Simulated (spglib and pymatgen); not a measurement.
## CsHgBr$_{3}$: one structure

The cell below is in an arbitrary setting: basis, origin, orientation and order of atoms are not standard.

```cif
data_Br18Cs6Hg6
_chemical_formula_sum 'Br18 Cs6 Hg6'
_space_group_name_H-M_alt 'P 1'
_space_group_IT_number 1
_cell_length_a 8.08011
_cell_length_b 13.01038
_cell_length_c 14.50937
_cell_angle_alpha 125.688
_cell_angle_beta 90.000
_cell_angle_gamma 71.909
loop_
_space_group_symop_operation_xyz
  'x, y, z'
loop_
_atom_site_label
_atom_site_type_symbol
_atom_site_fract_x
_atom_site_fract_y
_atom_site_fract_z
_atom_site_occupancy
Br1 Br 0.33356 0.87402 0.65470 1
Br2 Br 0.48384 0.20714 0.34071 1
Br3 Br 0.88378 0.20714 0.84071 1
Br4 Br 0.88107 0.85722 0.16456 1
Br5 Br 0.96249 0.51568 0.11151 1
Br6 Br 0.66699 0.19618 0.58488 1
Br7 Br 0.21450 0.17938 0.09474 1
Br8 Br 0.06422 0.84626 0.40873 1
Br9 Br 0.71159 0.19618 0.08488 1
Br10 Br 0.83647 0.85722 0.66456 1
Br11 Br 0.58557 0.53772 0.63793 1
Br12 Br 0.27403 0.52670 0.87472 1
Br13 Br 0.36718 0.87402 0.15470 1
Br14 Br 0.45147 0.53772 0.13793 1
Br15 Br 0.18088 0.17938 0.59474 1
Br16 Br 0.66428 0.84626 0.90873 1
Br17 Br 0.77403 0.52670 0.37472 1
Br18 Br 0.09659 0.51568 0.61151 1
Cs1 Cs 0.41217 0.20446 0.87193 1
Cs2 Cs 0.13589 0.84894 0.87751 1
Cs3 Cs 0.95813 0.20446 0.37193 1
Cs4 Cs 0.58993 0.84894 0.37751 1
Cs5 Cs 0.77403 0.52670 0.87472 1
Cs6 Cs 0.27403 0.52670 0.37472 1
Hg1 Hg 0.52456 0.02670 0.12472 1
Hg2 Hg 0.02350 0.02670 0.62472 1
Hg3 Hg 0.86891 0.35454 0.12494 1
Hg4 Hg 0.35131 0.35454 0.62494 1
Hg5 Hg 0.67915 0.69886 0.62450 1
Hg6 Hg 0.19675 0.69886 0.12450 1
```

Task: Reduce this cell to its standard setting and name the space group.

Result: Monoclinic, point group 2/m, Pearson symbol mS60; the primitive cell holds 30 atoms. Sites, in one of the equivalent choices of origin:

Space group C2/c (No. 15); a = 23.9349 Å, b = 8.0801 Å, c = 14.5094 Å, α = γ = 90.00°, β = 125.32°

| atom | site | symmetry | x | y | z |
|---|---|---|---|---|---|
| Cs | 4c | -1 | 0.2500 | 0.2500 | 0.0000 |
| Cs | 8f | 1 | 0.0889 | 0.2730 | 0.1805 |
| Hg | 4e | 2 | 0.0000 | 0.2495 | 0.7500 |
| Hg | 8f | 1 | 0.1639 | 0.7412 | 0.0776 |
| Br | 8f | 1 | 0.4098 | 0.3000 | 0.2855 |
| Br | 8f | 1 | 0.0847 | 0.0223 | 0.4593 |
| Br | 8f | 1 | 0.2555 | 0.0671 | 0.2478 |
| Br | 4d | -1 | 0.2500 | 0.2500 | 0.5000 |
| Br | 8f | 1 | 0.4237 | 0.0168 | 0.0673 |

Coordinates from mp-1194175 of the Materials Project (computed, not measured). Worked out with spglib and pymatgen to 0.01 Å.
